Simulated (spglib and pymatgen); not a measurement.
**KSn2Br5 in I4/mcm**

Space group I4/mcm (No. 140); a = 8.4102 Å, b = 8.4102 Å, c = 14.7499 Å, α = 90.00°, β = 90.00°, γ = 90.00°

```
atom  site  symmetry       x       y       z
----  ----  --------  ------  ------  ------
K       4a       422  0.0000  0.0000  0.2500
Sn      8h      m.2m  0.1789  0.3211  0.0000
Br     16l       ..m  0.3353  0.1647  0.1367
Br      4c     4/m..  0.0000  0.0000  0.0000
```

Problem. Decompose the zone-centre vibrations into irreducible representations and say which are IR or Raman active.

Solution. Point group 4/mmm, 16 atoms in the primitive cell, 48 modes. Γ = 3A1g + 3A2g + 2B1g + 3B2g + 5Eg + 2A1u + 5A2u + 3B1u + B2u + 8Eu. Acoustic: A2u + Eu. IR active: 4A2u + 7Eu. Raman active: 3A1g + 2B1g + 3B2g + 5Eg. Silent: 3A2g + 2A1u + 3B1u + B2u. (Labels as in phonopy's character tables, standard setting.)

Coordinates from mp-23541 of the Materials Project (computed, not measured). Analysis: spglib and pymatgen, 0.01 Å.
